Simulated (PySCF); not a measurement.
Gas-phase reaction: 2 In2O + 4 F → 4 InF + O2

Computed with PySCF and rigid-rotor harmonic-oscillator thermochemistry at 1 bar. † marks an energy on the PBE0/def2-TZVP geometry and frequencies; other levels use their own. MP2 and CCSD(T) freeze the core. Open shells (unrestricted): F (multiplicity 2, electronic degeneracy 6), O2 (multiplicity 3); the rest are closed-shell singlets. Spin-orbit splitting is ignored; it lowers the true energy and changes the entropy of F. In: scalar-relativistic def2 core potential, no spin-orbit coupling. MP2 isn't extrapolated to the basis-set limit; its ΔH°(298 K) is -1045.6 kJ in def2-SVP and -1102.5 kJ in def2-TZVPP. CCSD(T) isn't extrapolated to the basis-set limit; its ΔH°(298 K) is -983.9 kJ in def2-SVP and -1040.8 kJ in def2-TZVPP. The harmonic model lacks anharmonicity and excited electronic states, which grow with temperature; levels with a mode under 35 cm⁻¹ are left out. Soft modes under 120 cm⁻¹ make the harmonic entropy rough for In2O. Warning, large T1 diagnostic: In2O (CCSD(T)/def2-TZVPP†).

```csv
level,"ΔE electronic, kJ","ΔH°(298 K), kJ","ΔS°(298 K), J/K","ΔG°(1800 K), kJ"
CCSD(T)/def2-TZVPP†,-1042,-1041,-102,-811
MP2/def2-SVP†,-1047,-1046,-102,-816
PBE/def2-SVP,-1208,-1206,-112,-957
PBE/def2-TZVP†,-1219,-1217,-102,-988
PBE0/def2-SVP†,-1090,-1089,-102,-859
```
ΔH° is lowest at PBE/def2-TZVP† and highest at CCSD(T)/def2-TZVPP†. No reference value is set beside these.
